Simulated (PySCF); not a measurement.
Gas-phase reaction: 3 SnF3 + 2 CF4 ⇌ 3 SnF4 + C2F5

Method: PySCF energies plus ideal-gas RRHO corrections (1 bar). † marks an energy on the PBE0/def2-TZVP geometry and frequencies; other levels use their own. MP2 freezes the core. Open shells (unrestricted): SnF3 (multiplicity 2), C2F5 (multiplicity 2); the rest are closed-shell singlets. B3LYP is the form with VWN-RPA correlation. Sn: scalar-relativistic def2 core potential, no spin-orbit coupling. SnF3, C2F5: computed as isolated molecules; such fragments, hydroxides, amides, oligomers or adducts are transient or little studied in the gas. MP2 isn't extrapolated to the basis-set limit; its ΔH°(298 K) is -103.9 kJ in def2-SVP and -156.0 kJ in def2-TZVPP. The harmonic model lacks anharmonicity and excited electronic states, which grow with temperature; levels with a mode under 35 cm⁻¹ are left out. Internal rotation in C2F5 is treated as a harmonic vibration of one conformer, which makes the entropy rough.

ΔH° and ΔS° at 298 K: B3LYP/def2-TZVP† -85 kJ, -157 J/K; MP2/def2-SVP† -104 kJ, -157 J/K; PBE/def2-SVP 19 kJ, -153 J/K; PBE/def2-TZVP† -72 kJ, -157 J/K; PBE0/def2-SVP† 13 kJ, -157 J/K; PBE0/def2-TZVP -89 kJ, -157 J/K.

Question: With the heat capacities included, give log10 K (1 bar) at 800, 1200, 1600, 1800, 2500 K from B3LYP/def2-TZVP†, MP2/def2-SVP†, PBE/def2-SVP, PBE/def2-TZVP†, PBE0/def2-SVP†, PBE0/def2-TZVP.

Answer: 
```csv
T (K),B3LYP/def2-TZVP†,MP2/def2-SVP†,PBE/def2-SVP,PBE/def2-TZVP†,PBE0/def2-SVP†,PBE0/def2-TZVP
800,-2.2,-1.0,-8.8,-3.0,-8.6,-1.9
1200,-3.8,-2.9,-8.1,-4.3,-8.0,-3.6
1600,-4.4,-3.8,-7.6,-4.9,-7.6,-4.3
1800,-4.7,-4.1,-7.5,-5.0,-7.5,-4.5
2500,-5.1,-4.7,-7.0,-5.3,-7.1,-5.0
```
